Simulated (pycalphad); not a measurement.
Source of the numbers: pycalphad with the COST 507 light-alloy database (1999); pressure 1 atm. The data set is of 1999 and partly superseded. Kinetics are ignored, which matters at the lower temperatures.

## Fe-2.03Mn (at.%): equilibrium cooling sequence

```csv
T (°C),phases above,phases below
1527.6,LIQUID,BCC_A2 + LIQUID
1524.3,BCC_A2 + LIQUID,BCC_A2
1429.7,BCC_A2,BCC_A2 + FCC_A1
1428.3,BCC_A2 + FCC_A1,FCC_A1
830.9,FCC_A1,BCC_A2 + FCC_A1
754.5,BCC_A2 + FCC_A1,BCC_A2
```

Changes were sought between steps of 75 K, so a narrower field can be missed.

FCC_A1 is fcc; BCC_A2 is bcc.
